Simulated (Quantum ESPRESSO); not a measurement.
Rb2LiScCl6, space group Fm-3m (No. 225):

```yaml
crystal:
  lattice:
    - [0.00000, 5.11618, 5.11618]
    - [5.11618, 0.00000, 5.11618]
    - [5.11618, 5.11618, 0.00000]
  atoms:
    - { symbol: Rb, position: [0.75000, 0.75000, 0.75000] }
    - { symbol: Rb, position: [0.25000, 0.25000, 0.25000] }
    - { symbol: Li, position: [0.50000, 0.50000, 0.50000] }
    - { symbol: Sc, position: [0.00000, 0.00000, 0.00000] }
    - { symbol: Cl, position: [0.75536, 0.24464, 0.24464] }
    - { symbol: Cl, position: [0.24464, 0.75536, 0.75536] }
    - { symbol: Cl, position: [0.24464, 0.75536, 0.24464] }
    - { symbol: Cl, position: [0.75536, 0.24464, 0.75536] }
    - { symbol: Cl, position: [0.24464, 0.24464, 0.75536] }
    - { symbol: Cl, position: [0.75536, 0.75536, 0.24464] }
```
Geometry: a computed entry of the Materials Project; it was not checked against measured cells. It is Rb2LiScCl6 in Fm-3m; whether this form has been observed was not checked. Stability against distortions was not tested. The run has no spin polarisation.

```csv
site,Wyckoff letter,site symmetry
Rb,c,-43m
Li,b,m-3m
Sc,a,m-3m
Cl,e,4mm
```

Cores are frozen. Against all-electron runs on small test molecules, this scheme's |Vzz| missed by −3 to −9 % on Cl.

Problem. Where does symmetry force the field gradient to vanish or to be axial, and what does the PAW reconstruction of the field gradient on a scalar-relativistic PBE ground state (a modified build of Quantum ESPRESSO, JTH datasets) give?

Solution. 
| site | by symmetry | Vzz (a.u.) | η_Q |
|---|---|---|---|
| Rb | vanishes (cubic site) | 0 | – |
| Li | vanishes (cubic site) | 0 | – |
| Sc | vanishes (cubic site) | 0 | – |
| Cl | axial, η = 0 (an axis of order 3 or more) | 0.661 | 0.00 |
